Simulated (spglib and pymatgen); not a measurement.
Given:

```yaml
crystal:
  lattice:
    - [4.17747, 0.00000, 0.00000]
    - [-2.08873, 3.61780, 0.00000]
    - [0.00000, 0.00000, 8.04000]
  atoms:
    - { symbol: Nd, position: [0.00000, 0.00000, 0.50000] }
    - { symbol: Nd, position: [0.00000, 0.00000, 0.00000] }
    - { symbol: Si, position: [0.66667, 0.33333, 0.25000] }
    - { symbol: Si, position: [0.33333, 0.66667, 0.75000] }
    - { symbol: Cu, position: [0.33333, 0.66667, 0.25000] }
    - { symbol: Cu, position: [0.66667, 0.33333, 0.75000] }
```

Problem. Find the space group, the conventional cell and the occupied Wyckoff positions.

Solution. Hexagonal, point group 6/mmm, Pearson symbol hP6; the primitive cell holds 6 atoms. Sites, in one of the equivalent choices of origin:

Space group P6₃/mmc (No. 194); a = b = 4.177 Å, c = 8.040 Å, α = β = 90.00°, γ = 120.00°

```csv
atom,site,symmetry,x,y,z
Nd,2a,-3m.,0.0000,0.0000,0.0000
Si,2d,-6m2,0.6667,0.3333,0.2500
Cu,2c,-6m2,0.3333,0.6667,0.2500
```

Structure: Materials Project mp-8120, relaxed with DFT. Analysis: spglib and pymatgen, 0.01 Å.
